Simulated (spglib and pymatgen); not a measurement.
Here is the system:

```yaml
crystal:
  lattice:
    - [-2.15851, 4.80810, 6.17049]
    - [2.15851, -4.80810, 6.17049]
    - [2.15851, 4.80810, -6.17049]
  atoms:
    - { symbol: Dy, position: [0.31782, 0.31782, 0.00000] }
    - { symbol: Dy, position: [0.68218, 0.68218, 0.00000] }
    - { symbol: Dy, position: [0.00000, 0.00000, 0.00000] }
    - { symbol: Co, position: [0.38024, 0.10737, 0.27287] }
    - { symbol: Co, position: [0.61976, 0.89263, 0.72713] }
    - { symbol: Co, position: [0.83450, 0.10737, 0.72713] }
    - { symbol: Co, position: [0.16550, 0.89263, 0.27287] }
    - { symbol: Co, position: [0.69546, 0.50000, 0.19546] }
    - { symbol: Co, position: [0.30454, 0.50000, 0.80454] }
    - { symbol: Sn, position: [0.98209, 0.32313, 0.65896] }
    - { symbol: Sn, position: [0.01791, 0.67687, 0.34104] }
    - { symbol: Sn, position: [0.66417, 0.32313, 0.34104] }
    - { symbol: Sn, position: [0.33583, 0.67687, 0.65896] }
    - { symbol: Sn, position: [0.50000, 0.00000, 0.50000] }
```

Task: Reduce this cell to its standard setting and name the space group.

Result: Orthorhombic, point group mmm, Pearson symbol oI28; the primitive cell holds 14 atoms. Sites, in one of the equivalent choices of origin:

Space group Immm (No. 71); a = 4.3170 Å, b = 9.6162 Å, c = 12.3410 Å, α = β = γ = 90.00°

```
atom  site  symmetry       x       y       z
----  ----  --------  ------  ------  ------
Dy      4i       mm2  0.0000  0.0000  0.3178
Dy      2a       mmm  0.0000  0.0000  0.0000
Co      8l       m..  0.0000  0.2729  0.1074
Co      4h       m2m  0.0000  0.1955  0.5000
Sn      8l       m..  0.0000  0.3410  0.3231
Sn      2d       mmm  0.0000  0.5000  0.0000
```

The structure is the DFT-relaxed one (GGA, GGA+U or r2SCAN) of Materials Project entry mp-20703. By spglib and pymatgen, symprec 0.01 Å.
